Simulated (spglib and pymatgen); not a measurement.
YbBi$_{2}$ClO$_{4}$ in P4/mmm

```cif
data_Bi2ClO4Yb
_chemical_formula_sum 'Yb1 Bi2 Cl1 O4'
_space_group_name_H-M_alt 'P4/mmm'
_space_group_IT_number 123
_space_group_name_Hall '-P 4 2'
_cell_length_a 3.88873
_cell_length_b 3.88873
_cell_length_c 9.11654
_cell_angle_alpha 90.000
_cell_angle_beta 90.000
_cell_angle_gamma 90.000
loop_
_atom_site_label
_atom_site_type_symbol
_atom_site_symmetry_multiplicity
_atom_site_Wyckoff_symbol
_atom_site_fract_x
_atom_site_fract_y
_atom_site_fract_z
_atom_site_occupancy
Yb1 Yb 1 a 0.00000 0.00000 0.00000 1
Bi1 Bi 2 h 0.50000 0.50000 0.27636 1
Cl1 Cl 1 b 0.00000 0.00000 0.50000 1
O1 O 4 i 0.00000 0.50000 0.15784 1
```

Problem. Do the factor-group analysis of the Γ-point phonons.

Solution. Point group 4/mmm, 8 atoms in the primitive cell, 24 modes. Γ = 2A1g + B1g + 3Eg + 4A2u + B2u + 5Eu. Acoustic: A2u + Eu. IR active: 3A2u + 4Eu. Raman active: 2A1g + B1g + 3Eg. Silent: B2u. (Labels as in phonopy's character tables, standard setting.)

Coordinates from mp-561808 of the Materials Project (computed, not measured). Worked out with spglib and pymatgen to 0.01 Å.
